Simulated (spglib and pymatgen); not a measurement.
# Ba2Re6S11 structure problem

Ba2Re6S11: trigonal, a = 9.2752 Å, b = 9.2752 Å, c = 32.1757 Å, α = 90.00°, β = 90.00°, γ = 120.00°.

Question: Compute d for (1 3 -2) and (021) and their interplanar angle.

Answer: d(1 3 -2) = 2.207 Å, d(021) = 3.985 Å, angle between normals 20.4°; both lie in the zone [7 -1 2].

Question: Compute d for (322) and (0 3 -1) and their interplanar angle.

Answer: d(322) = 1.831 Å, d(0 3 -1) = 2.668 Å, angle between normals 38.2°; both lie in the zone [-8 3 9].

Question: Give the spacings of the planes (-2 3 2) and (3 -2 3) and the angle between them.

Answer: d(-2 3 2) = 2.983 Å, d(3 -2 3) = 2.921 Å, angle between normals 133.8°; both lie in the zone [13 12 -5].

Structure: Materials Project mp-14406, relaxed with DFT. By spglib and pymatgen, symprec 0.01 Å.
